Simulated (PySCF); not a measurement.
Gas-phase reaction: 3 CH3NH2 + C2H6 + C4H6 (butadiene) ⇌ 3 (CH3)3N

Computed with PySCF (xtb for GFN2) and rigid-rotor harmonic-oscillator thermochemistry at 1 bar. † marks an energy on the PBE0/def2-TZVP geometry and frequencies; other levels use their own. MP2 freezes the core. 6-31G* has spherical d functions here. All species are closed-shell singlets. B3LYP is the form with VWN-RPA correlation. MP2 isn't extrapolated to the basis-set limit.

| level | ΔH°(298 K), kJ |
|---|---|
| B3LYP/6-31G* | -96 |
| B3LYP/def2-TZVP† | ? |
| GFN2-xTB | -312 |
| HF/6-31G* | ? |
| M06-2X/def2-TZVP† | ? |
| MP2/def2-SVP† | -95 |
| MP2/def2-TZVPP† | -60 |
| LDA/def2-TZVP† | -154 |
| ωB97X-V/def2-TZVP† | ? |

### Question
What belongs in the gaps?

### Answer

- B3LYP/def2-TZVP†, ΔH°(298 K), kJ: -5
- HF/6-31G*, ΔH°(298 K), kJ: -63
- M06-2X/def2-TZVP†, ΔH°(298 K), kJ: -74
- ωB97X-V/def2-TZVP†, ΔH°(298 K), kJ: -83
